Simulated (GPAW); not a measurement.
**Variants of one calculation on Co (P6_3/mmc, 2 atoms in the cell)**

```xyz
2
Lattice="2.4784 0.0000 0.0000 -1.2392 2.1464 0.0000 0.0000 0.0000 4.0316" Properties=species:S:1:pos:R:3 pbc="T T T"
Co     0.0000     1.4309     1.0079
Co     1.2392     0.7155     3.0237
```
Moments meant for the start (each program seeds them in its own way; μB, in the order of the atoms Co Co): 3.0 3.0.

Base run A: PBE, GPAW PAW datasets PBE (gpaw-data 1.0.1) (GPAW), self-consistent single point.

Its settings: spinpol = true; mode = pw; ecut = 850 eV; xc = PBE; kpts = 11 11 6; mesh shift (steps) = 0 0 0; occupations.name = fermi-dirac; occupations.width = 0.1 eV; nbands = -8; convergence.forces = 0.001 eV/Å; symmetry.symmorphic = false; symmetry.tolerance = 0.0005; maxiter = 100.

The starting cell comes from a database of computed structures (which also holds hypothetical and non-ambient phases and stackings), without a prior relaxation at this level. Its lattice was rescaled by a random factor within 2.5 % of one. The magnetic order is the one reached from the typed start; others were not searched systematically. In the base run, with a pressure of about 3 GPa the cell is away from its equilibrium volume at this level.

ΔF is the free energy per atom less that of run A. A dash stands where there is no value to compare (another energy zero or no entropy term, no result, no spin, no clean gap, or a mesh too coarse for one). Absolute energies have different zeros for different potentials, functionals, Hubbard and dispersion terms and are not compared across them.

Runs:
- B: lattice scaled by 1.03
- C: kpts: 11 11 6 → 15 15 8; kpts_shift: 0 0 0 → 0.5 0.5 0.5
- D: dispersion: default → d4 [PBE-D4]
- E: kpts: 11 11 6 → 6 6 3
- F: occupations.width: 0.1 eV → 0.5 eV
- G: mixer.beta: default → 0.05; mixer.nmaxold: default → 8
- H: mixer.beta: default → 0.05; mixer.weight: default → 100
- I: symmetry.symmorphic: false → default; symmetry.tolerance: 0.0005 → default; symmetry: default → off
- J: xc: PBE → MGGA_X_R2SCAN+MGGA_C_R2SCAN [r2SCAN]

```
run  ΔF (meV/atom)  pressure (GPa)  size of the net moment (μB/atom)  k-points  rough core time (s)
---  -------------  --------------  --------------------------------  --------  -------------------
A             0.00            3.47                              1.57        64                   60
B             33.1          -13.21                              1.64        64                   40
C             1.52            3.99                              1.60       256                  200
D                –           -2.57                              1.57        64                   60
E            -27.9            3.80                              1.62        14                   20
F           -588.4            4.71                              0.00        64                   80
G             0.00            3.40                              1.57        64                   70
H             0.00            3.47                              1.57        64                   50
I             0.00            3.47                              1.57       726                  500
J                –            0.44                              1.78        64                  100
```

Run G against A: The free energy stays essentially unchanged (within 1 meV/atom), the pressure hardly changes (3.47 to 3.40 GPa) and the size of the net moment stays at 1.57 μB/atom.

Run J against A: The pressure goes from 3.47 to 0.44 GPa and the size of the net moment goes from 1.57 to 1.78 μB/atom.

Run F against A: The free energy falls by 588 meV/atom, the pressure goes from 3.47 to 4.71 GPa and the size of the net moment goes from 1.57 to 0.00 μB/atom.

Runs F lost their moments and ended non-magnetic.
